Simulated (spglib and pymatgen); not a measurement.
```cif
data_O24Sr4Ta8
_chemical_formula_sum 'Sr4 Ta8 O24'
_space_group_name_H-M_alt 'Pnma'
_space_group_IT_number 62
_space_group_name_Hall '-P 2ac 2n'
_cell_length_a 11.06642
_cell_length_b 7.64221
_cell_length_c 5.63451
_cell_angle_alpha 90.000
_cell_angle_beta 90.000
_cell_angle_gamma 90.000
loop_
_atom_site_label
_atom_site_type_symbol
_atom_site_symmetry_multiplicity
_atom_site_Wyckoff_symbol
_atom_site_fract_x
_atom_site_fract_y
_atom_site_fract_z
_atom_site_occupancy
Sr1 Sr 4 c 0.46000 0.25000 0.03755 1
Ta1 Ta 8 d 0.14253 0.00454 0.03496 1
O1 O 4 c 0.12927 0.25000 0.13996 1
O2 O 4 c 0.35434 0.25000 0.46951 1
O3 O 8 d 0.02413 0.03416 0.78171 1
O4 O 8 d 0.21380 0.54932 0.35812 1
```

Q: Do the factor-group analysis of the Γ-point phonons.

A: Point group mmm, 36 atoms in the primitive cell, 108 modes. Γ = 15Ag + 12B1g + 15B2g + 12B3g + 12Au + 15B1u + 12B2u + 15B3u. Acoustic: B1u + B2u + B3u. IR active: 14B1u + 11B2u + 14B3u. Raman active: 15Ag + 12B1g + 15B2g + 12B3g. Silent: 12Au. (Labels as in phonopy's character tables, standard setting.)

Q: Which tensor components does the point group allow?

A: 
- Point group: mmm
- Centre of inversion: yes
- Chiral (Sohncke) group: no
- Spontaneous polarisation: forbidden
- Dielectric tensor: 3 independent; non-zero ε11, ε22, ε33
- Piezoelectric tensor: all zero
- Elastic tensor: 9 independent; non-zero C11, C12, C13, C22, C23, C33, C44, C55, C66

(Cartesian frame: a along x, b in the xy plane; Voigt indices.)

The structure is the DFT-relaxed one (GGA, GGA+U or r2SCAN) of Materials Project entry mp-17715. Analysis: spglib and pymatgen, 0.01 Å.
